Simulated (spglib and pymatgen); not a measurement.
Eu₅Cd₂Sb₅O: orthorhombic, a = 4.6951 Å, b = 21.9930 Å, c = 14.8507 Å, α = 90.00°, β = 90.00°, γ = 90.00°.

Task: Compute d for (-2 1 1) and (210) and their interplanar angle.

Result: d(-2 1 1) = 2.306 Å, d(210) = 2.334 Å, angle between normals 164.9°; both lie in the zone [-1 2 -4].

Task: Compute d for (2 -1 0) and (223) and their interplanar angle.

Result: d(2 -1 0) = 2.334 Å, d(223) = 2.083 Å, angle between normals 30.4°; both lie in the zone [-1 -2 2].

Task: Give the spacings of the planes (-1 1 0) and (0 -1 3) and the angle between them.

Result: d(-1 1 0) = 4.592 Å, d(0 -1 3) = 4.829 Å, angle between normals 92.6°; both lie in the zone [331].

Structure: Materials Project mp-1193503, relaxed with DFT. Worked out with spglib and pymatgen to 0.01 Å.
